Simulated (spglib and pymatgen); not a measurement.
Tm2SO2: trigonal, a = 3.7139 Å, b = 3.7139 Å, c = 6.4925 Å, α = 90.00°, β = 90.00°, γ = 120.00°.

Task: Give the spacings of the planes (-1 0 1) and (-2 3 -1) and the angle between them.

Result: d(-1 0 1) = 2.882 Å, d(-2 3 -1) = 1.195 Å, angle between normals 85.1°; both lie in the zone [-1 -1 -1].

Task: Compute d for (-1 3 -1) and (121) and their interplanar angle.

Result: d(-1 3 -1) = 1.195 Å, d(121) = 1.195 Å, angle between normals 43.5°; both lie in the zone [1 0 -1].

Task: Give the spacings of the planes (2 1 -1) and (-2 1 2) and the angle between them.

Result: d(2 1 -1) = 1.195 Å, d(-2 1 2) = 1.612 Å, angle between normals 130.5°; both lie in the zone [3 -2 4].

The structure is the DFT-relaxed one (GGA, GGA+U or r2SCAN) of Materials Project entry mp-3556. Analysis: spglib and pymatgen, 0.01 Å.
